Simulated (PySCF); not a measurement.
Gas-phase reaction: 2 CH₃CF₃ + 2 CF ⇌ C₂H₂ (acetylene) + 4 CHF₂

Energies from PySCF, thermal terms from the rigid-rotor harmonic-oscillator model, ideal gas at 1 bar. † marks an energy on the PBE0/def2-TZVP geometry and frequencies; other levels use their own. 6-31G* has spherical d functions here. Open shells (unrestricted): CF (multiplicity 2, electronic degeneracy 4), CHF₂ (multiplicity 2); the rest are closed-shell singlets. Spin-orbit splitting is ignored; it lowers the true energy and changes the entropy of CF. B3LYP is the form with VWN-RPA correlation. CHF₂: computed as isolated molecules; such fragments, hydroxides, amides, oligomers or adducts are transient or little studied in the gas. The harmonic model lacks anharmonicity and excited electronic states, which grow with temperature; levels with a mode under 35 cm⁻¹ are left out. Internal rotation in CH₃CF₃ is treated as a harmonic vibration of one conformer, which makes the entropy rough.

```tsv
level	ΔE electronic, kJ	ΔH°(298 K), kJ	ΔS°(298 K), J/K	ΔG°(1200 K), kJ
B3LYP/6-31G*	307	290	228	22
PBE/def2-SVP	261	247	225	-16
PBE0/def2-SVP†	282	268	225	5
LDA/def2-TZVP†	278	264	225	0
ωB97X-V/def2-TZVP†	303	289	225	25
```
ΔH° is lowest at PBE/def2-SVP and highest at B3LYP/6-31G*. No reference value is set beside these.
